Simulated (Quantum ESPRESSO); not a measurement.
## Refining one setting for Pt (Fm-3m, 1 atom in the cell)

```
CELL_PARAMETERS angstrom
      0.00000     1.94200     1.94200
      1.94200     0.00000     1.94200
      1.94200     1.94200     0.00000
ATOMIC_POSITIONS crystal
  Pt 0.00000 0.00000 0.00000
```

Method of the run: PBEsol, GBRV 1.5 ultrasoft (PBESOL) pseudopotentials (plane waves; Quantum ESPRESSO 7.5).

The starting cell comes from a database of computed structures (which also holds hypothetical and non-ambient phases and stackings), without a prior relaxation at this level. Its lattice was rescaled by a random factor within 2.5 % of one. Spin polarisation is off. In the base run, with a pressure of about 6 GPa the cell is away from its equilibrium volume at this level.

Held fixed: ecutwfc = 40 Ry; occupations = smearing; smearing = methfessel-paxton; degauss = 0.0073499 Ry; potentials = {Pt: pt_pbesol_v1.4.uspp.F.UPF}; K_POINTS = automatic 19 19 19 1 1 1; conv_thr = 1e-10 Ry.

ΔF is the free energy per atom less that of the last row (640 Ry).

The series runs over ecutrho = 80 Ry; 120 Ry; 160 Ry; 200 Ry; 240 Ry; 320 Ry; 400 Ry; 480 Ry; 640 Ry.

Question: From which setting on does the pressure stay within 1 GPa of the last one?

Answer: From ecutrho = 120 Ry on; the one before it is off by 3.2 GPa. The value it settles on is 6.3 GPa at this level of theory and with the other settings as held.

Question: From which setting on does the energy stay within 10 meV/atom of the last one?

Answer: From ecutrho = 120 Ry on; the one before it is off by 31 meV/atom.

| ecutrho | ΔF (meV/atom) | pressure (GPa) |
|---|---|---|
| 80 Ry | -30.6 | 9.49 |
| 120 Ry | 0.37 | 6.25 |
| 160 Ry | 0.23 | 6.26 |
| 200 Ry | 0.10 | 6.25 |
| 240 Ry | 0.09 | 6.26 |
| 320 Ry | 0.04 | 6.26 |
| 400 Ry | 0.02 | 6.26 |
| 480 Ry | -0.01 | 6.26 |
| 640 Ry | 0.00 | 6.26 |
